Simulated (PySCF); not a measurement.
C4H6N2. Atoms are numbered in the order given.

```xyz
12

C      1.9052    -1.0732    -0.3568
N      1.1325     0.0944    -0.0350
C     -0.1352    -0.0048     0.0062
C     -0.9510    -1.2428    -0.2511
C     -0.8731     1.2005     0.3346
N     -1.5026     2.1381     0.5927
H      1.7340    -1.8924     0.3655
H      2.9755    -0.8279    -0.3484
H      1.6514    -1.4710    -1.3565
H     -2.0258    -1.0541    -0.1441
H     -0.7584    -1.6188    -1.2688
H     -0.6610    -2.0410     0.4510
```

Geometry: PBE0-D3(BJ)/def2-SVP. The geometry has at least one imaginary mode, so it is a saddle point at that level. The structure was generated by enumeration; whether it is a known compound was not checked.

Method: ωB97X/def2-TZVP in PySCF.

ESP charges are fitted to the potential on shells at 1.4 to 2.0 van der Waals radii. Atomic charges (e):

```json
[
 {"atom": "C1", "meta-Löwdin": "-0.23", "ESP fit": "-0.05"},
 {"atom": "N2", "meta-Löwdin": "-0.22", "ESP fit": "-0.54"},
 {"atom": "C3", "meta-Löwdin": "0.14", "ESP fit": "0.79"},
 {"atom": "C4", "meta-Löwdin": "-0.36", "ESP fit": "-0.78"},
 {"atom": "C5", "meta-Löwdin": "0.10", "ESP fit": "0.04"},
 {"atom": "N6", "meta-Löwdin": "-0.20", "ESP fit": "-0.34"},
 {"atom": "H7", "meta-Löwdin": "0.11", "ESP fit": "0.07"},
 {"atom": "H8", "meta-Löwdin": "0.13", "ESP fit": "0.11"},
 {"atom": "H9", "meta-Löwdin": "0.11", "ESP fit": "0.07"},
 {"atom": "H10", "meta-Löwdin": "0.14", "ESP fit": "0.23"},
 {"atom": "H11", "meta-Löwdin": "0.14", "ESP fit": "0.21"},
 {"atom": "H12", "meta-Löwdin": "0.14", "ESP fit": "0.21"}
]
```

Q: Give the Mayer and Wiberg (Löwdin basis) orders of the bonds. (An estimate is asked for; the answer gives what the named calculation found.)

A: 
```tsv
bond	Mayer	Wiberg
C1–N2	0.94	1.38
N2–C3	1.99	2.15
C3–C4	0.94	1.22
C3–C5	0.95	1.21
C5–N6	3.02	3.30
C1–H7	0.97	0.91
C1–H8	0.98	0.92
C1–H9	0.97	0.91
C4–H10	0.97	0.89
C4–H11	0.96	0.88
C4–H12	0.96	0.88
```
